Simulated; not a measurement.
All values below come from an electronic-structure code with frozen-core CCSD(T)/cc-pVQZ // M06-2X/def2-TZVP. The restricted HF reference is unstable towards unrestricted orbitals.

Input for the program:
```yaml
crystal:
  periodic: [false, false, false]
  atoms:
    - { symbol: C, position_ang: [-1.190852, 0.162965, -0.183414] }
    - { symbol: C, position_ang: [-0.106574, -0.439662, 0.287149] }
    - { symbol: C, position_ang: [1.233225, 0.109164, 0.003646] }
    - { symbol: O, position_ang: [2.257925, -0.379802, 0.395994] }
    - { symbol: H, position_ang: [-1.106403, 1.064644, -0.780832] }
    - { symbol: H, position_ang: [-2.188139, -0.211429, 0.004657] }
    - { symbol: H, position_ang: [-0.14697, -1.340782, 0.887375] }
    - { symbol: H, position_ang: [1.238293, 1.029833, -0.613342] }
basis:
  gaussian: { orbitals: cc-pVQZ }
correlation:
  method: ccsd_t
```

Output:

```
Functional definition: HF
2007 factors; integrals over basis functions are off by at most 8.6e-4 eV
mean field evaluation 1: about -5190.0276 eV, gradient 3.7e1 eV
mean field evaluation 2: about -5190.0286 eV, gradient 3.7e1 eV
mean field evaluation 4: about -5193.1613 eV, gradient 4.8e0 eV
mean field evaluation 8: about -5193.2351 eV, gradient 4.2e-1 eV
mean field evaluation 16: about -5193.1603 eV, gradient 4.8e0 eV
mean field -5193.23671548 eV, -190.8479291917 hartree, gradient 3.6e-6 eV, S^2 0.000000; 0 other end points of the search recorded, 0 dependent functions left out; unrestricted orbitals would lower it
4 core orbitals not correlated
reference -5193.23671548 eV, -190.8479291917 hartree; 11, 11 occupied and 325, 325 virtual orbitals, 2007 factors
second order -20.53616459 eV of doubles, -0.00000000 eV of singles
cycle   1  -20.26362871 eV  change    2.7e-1 eV  update   1.1e-1
cycle   2  -20.79823205 eV  change   -5.3e-1 eV  update   3.6e-2
cycle   3  -20.94370662 eV  change   -1.5e-1 eV  update   1.9e-2
cycle   4  -20.93229632 eV  change    1.1e-2 eV  update   5.1e-3
cycle   5  -20.93089065 eV  change    1.4e-3 eV  update   2.5e-3
cycle   6  -20.93258657 eV  change   -1.7e-3 eV  update   7.9e-4
cycle   7  -20.93243319 eV  change    1.5e-4 eV  update   3.7e-4
cycle   8  -20.93231663 eV  change    1.2e-4 eV  update   1.1e-4
cycle   9  -20.93235191 eV  change   -3.5e-5 eV  update   4.4e-5
cycle  10  -20.93237396 eV  change   -2.2e-5 eV  update   1.5e-5
perturbative correction -0.99420692 eV, -0.0365364304 hartree
Total energy: -5215.16329636 eV, -191.6537161767 hartree
```

Cost: very roughly 50 core-minutes.
